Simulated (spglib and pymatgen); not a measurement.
## NdCd$_{3}$ structure problem

```yaml
crystal:
  lattice:
    - [0.00000, 3.62678, 3.62678]
    - [3.62678, 0.00000, 3.62678]
    - [3.62678, 3.62678, 0.00000]
  atoms:
    - { symbol: Nd, position: [0.00000, 0.00000, 0.00000] }
    - { symbol: Cd, position: [0.25000, 0.25000, 0.25000] }
    - { symbol: Cd, position: [0.75000, 0.75000, 0.75000] }
    - { symbol: Cd, position: [0.50000, 0.50000, 0.50000] }
```

Q: Compute the reciprocal basis b1, b2, b3 (a_i·b_j = 2π δ_ij).

A: rows in 1/Å:
```
-0.8662   0.8662   0.8662
 0.8662  -0.8662   0.8662
 0.8662   0.8662  -0.8662
```

Zone volume 2.600 Å⁻³.

Q: How many irreducible k-points remain of a Γ-centred 12×12×12 mesh, with time reversal?

A: 72 of 1728.

The structure is the DFT-relaxed one (GGA, GGA+U or r2SCAN) of Materials Project entry mp-1186296. Worked out with spglib and pymatgen to 0.01 Å.
